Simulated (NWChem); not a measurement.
# C$_{2}$HBClF; SMILES C(B(F)Cl)#C

```xyz
6

B      0.3877     0.0445     0.0000
C     -0.1572    -1.3670     0.0000
C     -0.6034    -2.4950     0.0000
H     -0.9947    -3.4887     0.0000
Cl    -0.6925     1.4397     0.0000
F      1.6908     0.2717     0.0000
```
Atoms are numbered in this order, from 1.

Program: NWChem. Pople sets run with spherical d functions. The geometry was optimised at B3LYP/6-31G* (spherical d). GIAO values for the isolated, static molecule; σ is the absolute isotropic shielding, δ = σ(reference) − σ with the isolated reference molecule computed at the same levels (11B: boron trifluoride, 13C: tetramethylsilane, 19F: trichlorofluoromethane, 1H: tetramethylsilane).

```json
[
 {"level": "B3LYP/6-31G*", "δ B1 (ppm)": "21.5", "δ C2 (ppm)": "73.2", "δ C3 (ppm)": "90.1", "δ H4 (ppm)": "2.61", "σ Cl5 (ppm)": "768.5", "δ F6 (ppm)": "-27.9"},
 {"level": "BHandHLYP/pcSseg-1", "δ B1 (ppm)": "20.2", "δ C2 (ppm)": "83.1", "δ C3 (ppm)": "108.7", "δ H4 (ppm)": "3.08", "σ Cl5 (ppm)": "764.2", "δ F6 (ppm)": "-22.1"},
 {"level": "PBE0/pcSseg-1", "δ B1 (ppm)": "[?]", "δ C2 (ppm)": "[?]", "δ C3 (ppm)": "[?]", "δ H4 (ppm)": "[?]", "σ Cl5 (ppm)": "[?]", "δ F6 (ppm)": "[?]"},
 {"level": "KT2/pcSseg-1", "δ B1 (ppm)": "15.6", "δ C2 (ppm)": "78.7", "δ C3 (ppm)": "95.5", "δ H4 (ppm)": "3.01", "σ Cl5 (ppm)": "724.0", "δ F6 (ppm)": "-48.8"},
 {"level": "PBE/pcSseg-1", "δ B1 (ppm)": "17.4", "δ C2 (ppm)": "86.2", "δ C3 (ppm)": "102.6", "δ H4 (ppm)": "2.78", "σ Cl5 (ppm)": "696.3", "δ F6 (ppm)": "-31.9"}
]
```

Some entries are withheld; supply them.


- PBE0/pcSseg-1, δ B1 (ppm): 18.5
- PBE0/pcSseg-1, δ C2 (ppm): 85.5
- PBE0/pcSseg-1, δ C3 (ppm): 107.0
- PBE0/pcSseg-1, δ H4 (ppm): 2.94
- PBE0/pcSseg-1, σ Cl5 (ppm): 735.1
- PBE0/pcSseg-1, δ F6 (ppm): -24.6
